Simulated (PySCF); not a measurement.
Gas-phase reaction: CO + 2 CH3OH = HCOOH + CH3OCH3

Energies from PySCF (xtb for GFN2), thermal terms from the rigid-rotor harmonic-oscillator model, ideal gas at 1 bar. The comparison is the NASA 1993 polynomial table, which mixes measured and estimated data. † marks an energy on the PBE0/def2-TZVP geometry and frequencies; other levels use their own. MP2 freezes the core. All species are closed-shell singlets. MP2 isn't extrapolated to the basis-set limit.

Levels: a) MP2/def2-SVP†; b) PBE/def2-TZVP†; c) HF/def2-TZVP†; d) LDA/def2-TZVP†; e) GFN2-xTB.

Problem. Order the levels by the distance of their ΔH°(298 K) from the table for this reaction, closest first.

Solution. a (-16 kJ), c (+36 kJ), b (-47 kJ), d (-109 kJ), e (-199 kJ)

The table gives -50 kJ. The order holds for this reaction alone, and for the 1993 entries, some of which have been revised since.
